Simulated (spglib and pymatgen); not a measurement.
# AlCuCl$_{4}$ structure problem

Data:

```cif
data_Al2Cl8Cu2
_chemical_formula_sum 'Al2 Cu2 Cl8'
_space_group_name_H-M_alt 'P 1'
_space_group_IT_number 1
_cell_length_a 5.43511
_cell_length_b 5.43511
_cell_length_c 9.97694
_cell_angle_alpha 90.000
_cell_angle_beta 90.000
_cell_angle_gamma 90.000
loop_
_space_group_symop_operation_xyz
  'x, y, z'
loop_
_atom_site_label
_atom_site_type_symbol
_atom_site_fract_x
_atom_site_fract_y
_atom_site_fract_z
_atom_site_occupancy
Al1 Al 0.00000 0.50000 0.25000 1
Al2 Al 0.50000 0.00000 0.75000 1
Cu1 Cu 0.00000 0.00000 0.00000 1
Cu2 Cu 0.00000 0.00000 0.50000 1
Cl1 Cl 0.27170 0.23288 0.87249 1
Cl2 Cl 0.23288 0.72830 0.12751 1
Cl3 Cl 0.72830 0.76712 0.87249 1
Cl4 Cl 0.76712 0.27170 0.12751 1
Cl5 Cl 0.27170 0.76712 0.62751 1
Cl6 Cl 0.23288 0.27170 0.37249 1
Cl7 Cl 0.72830 0.23288 0.62751 1
Cl8 Cl 0.76712 0.72830 0.37249 1
```

Question: Find the space group, the conventional cell and the occupied Wyckoff positions.

Answer: Tetragonal, point group -42m, Pearson symbol tP12; the primitive cell holds 12 atoms. Sites, in one of the equivalent choices of origin:

Space group P-42c (No. 112); a = b = 5.435 Å, c = 9.977 Å, α = β = γ = 90.00°

```
atom  site  symmetry       x       y       z
----  ----  --------  ------  ------  ------
Al      2d      222.  0.0000  0.5000  0.2500
Cu      2e      -4..  0.0000  0.0000  0.0000
Cl      8n         1  0.2329  0.2717  0.3725
```

Coordinates from mp-28020 of the Materials Project (computed, not measured). (spglib and pymatgen; tolerance 0.01 Å.)
